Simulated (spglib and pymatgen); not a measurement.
## La(AlGe)2: one structure

A powder of La(AlGe)$_{2}$ is trigonal.

Simulated powder pattern, Ag Kα, λ = 0.560885 Å (kinematic, ideal powder, no thermal factors, no anomalous dispersion; the 18 strongest lines at most, above 1 %, up to 2θ = 30°):

```
2θ (°)  I/Imax (%)
------  ----------
4.54            15
9.80           100
12.58           67
13.65           12
15.07           54
16.20           21
18.01           20
19.68           20
20.39           24
22.19          8.4
23.56           18
23.74           11
24.49           11
24.87           19
26.25           10
26.93          9.1
28.89          6.7
29.70          7.2
```

Q: What lattice and cell parameters give these lines?

A: Centring P, a = b = 4.2782 Å, c = 7.0780 Å, α = β = 90.00°, γ = 120.00°. Lines: 4.54° (0001), 9.80° (0 1 -1 1)+(1 0 -1 1), 12.58° (0 1 -1 2)+(1 0 -1 2), 13.65° (0003), 15.07° (1 1 -2 0), 16.20° (1 0 -1 3)+(0 1 -1 3), 18.01° (2 0 -2 1)+(0 2 -2 1), 19.68° (2 0 -2 2)+(0 2 -2 2), 20.39° (1 1 -2 3), 22.19° (0 2 -2 3)+(2 0 -2 3), 23.56° (1 2 -3 1)+(2 1 -3 1), 23.74° (1 1 -2 4), 24.49° (0 1 -1 5)+(1 0 -1 5), 24.87° (1 2 -3 2)+(2 1 -3 2), 26.25° (3 0 -3 0), 26.93° (2 1 -3 3)+(1 2 -3 3), 28.89° (1 0 -1 6)+(0 1 -1 6), 29.70° (3 0 -3 3)+(0 3 -3 3). The structure behind the pattern has space group P-3m1 (No. 164); the lines alone need not fix it.

The structure is the DFT-relaxed one (GGA, GGA+U or r2SCAN) of Materials Project entry mp-10580. Worked out with spglib and pymatgen to 0.01 Å.
